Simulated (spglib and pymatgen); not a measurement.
```cif
data_La6N18Re6
_chemical_formula_sum 'La6 Re6 N18'
_space_group_name_H-M_alt 'R-3c :H'
_space_group_IT_number 167
_space_group_name_Hall '-R 3 2"c'
_cell_length_a 5.60116
_cell_length_b 5.60116
_cell_length_c 13.63209
_cell_angle_alpha 90.000
_cell_angle_beta 90.000
_cell_angle_gamma 120.000
loop_
_atom_site_label
_atom_site_type_symbol
_atom_site_symmetry_multiplicity
_atom_site_Wyckoff_symbol
_atom_site_fract_x
_atom_site_fract_y
_atom_site_fract_z
_atom_site_occupancy
La1 La 6 a 0.00000 0.00000 0.25000 1
Re1 Re 6 b 0.00000 0.00000 0.00000 1
N1 N 18 e 0.46148 0.46148 0.25000 1
```

Q: Decompose the zone-centre vibrations into irreducible representations and say which are IR or Raman active.

A: Point group -3m, 10 atoms in the primitive cell, 30 modes. Γ = A1g + 3A2g + 4Eg + 2A1u + 4A2u + 6Eu. Acoustic: A2u + Eu. IR active: 3A2u + 5Eu. Raman active: A1g + 4Eg. Silent: 3A2g + 2A1u. (Labels as in phonopy's character tables, standard setting.)

Coordinates from mp-989581 of the Materials Project (computed, not measured). Analysis: spglib and pymatgen, 0.01 Å.
